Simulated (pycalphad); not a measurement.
Computed with pycalphad from the COST 507 light-alloy database (1999), at 1 atm. The database dates from 1999; later assessments differ in places, in temperatures and in the compounds included. Kinetics are ignored, which matters at the lower temperatures.

Molar enthalpy of Fe-74.9Ti (at.%) in equilibrium (SER reference):

```
T (K)  H (kJ/mol)           phases
-----  ----------  ---------------
2150        70.56           LIQUID
2050        65.94           LIQUID
1950        61.31           LIQUID
1850        56.70           LIQUID
1750        52.16           LIQUID
1650        47.79           LIQUID
1550        43.62           LIQUID
1500        41.62           LIQUID
1450        39.67           LIQUID
1350        31.20  BCC_A2 + LIQUID
1300        25.27    BCC_A2 + FETI
1250        23.38    BCC_A2 + FETI
1150        19.76    BCC_A2 + FETI
1050        16.31    BCC_A2 + FETI
950         12.99    BCC_A2 + FETI
850          9.81    BCC_A2 + FETI
750          3.11    FETI + HCP_A3
650          0.19    FETI + HCP_A3
550         -2.63    FETI + HCP_A3
```

Cooling from 1450 K to 1300 K, across the freezing range, releases 14.4 kJ/mol, or 289 J/g. The slope is 39 J/(mol K) in the liquid and 38 J/(mol K) just below the solidus, where it includes any heat of precipitation. Liquidus 1415 K, solidus 1349 K. Changes were sought between steps of 50 K, so a narrower field can be missed.

Database names, with the compositions (at.%) that they take in these runs: FETI: Fe 50 Ti 50. BCC_A2 is bcc; HCP_A3 is hcp.
